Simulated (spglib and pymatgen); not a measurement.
HoAsSe: a form to analyse

Space group Pnma (No. 62); a = 17.523 Å, b = 3.899 Å, c = 3.918 Å, α = β = γ = 90.00°

```tsv
atom	site	symmetry	x	y	z
Ho	4c	.m.	0.1391	0.2500	0.7595
As	4c	.m.	0.0010	0.2500	0.2805
Se	4c	.m.	0.1878	0.7500	0.2576
```

Task: Compute the powder pattern for neutron radiation (λ = 1.5401 Å).

Result: Simulated powder pattern, neutron, λ = 1.5401 Å (kinematic, ideal powder, no thermal factors, coherent scattering alone; the 30 strongest lines at most, above 1 %, up to 2θ = 90°):

```tsv
2θ (°)	d (Å)	I/Imax (%)	hkl
30.58	2.920	44	(600)+(401)
30.66	2.913	8.1	(410)
32.36	2.764	23	(011)
33.98	2.636	85	(211)
38.40	2.341	31	(601)
38.47	2.337	100	(411)+(610)
46.30	1.959	32	(002)
46.53	1.950	34	(020)
53.31	1.717	16	(811)+(212)
56.51	1.627	24	(602)
56.71	1.622	30	(620)+(421)
57.55	1.600	9.6	(10 0 1)
57.60	1.598	11	(10 1 0)
61.71	1.501	25	(612)
61.86	1.498	28	(621)
62.71	1.480	7.9	(10 1 1)
67.73	1.382	36	(022)
68.50	1.368	17	(12 0 1)
68.54	1.368	15	(12 1 0)
73.23	1.291	15	(12 1 1)
76.12	1.249	31	(622)
76.90	1.238	15	(10 1 2)
77.03	1.237	13	(10 2 1)
77.81	1.226	19	(213)
78.16	1.222	23	(231)
80.47	1.192	9.6	(603)
80.52	1.192	20	(413)
80.86	1.187	32	(431)+(630)
86.75	1.121	23	(12 1 2)
86.87	1.120	27	(12 2 1)
```

The structure is the DFT-relaxed one (GGA, GGA+U or r2SCAN) of Materials Project entry mp-1103217. By spglib and pymatgen, symprec 0.01 Å.
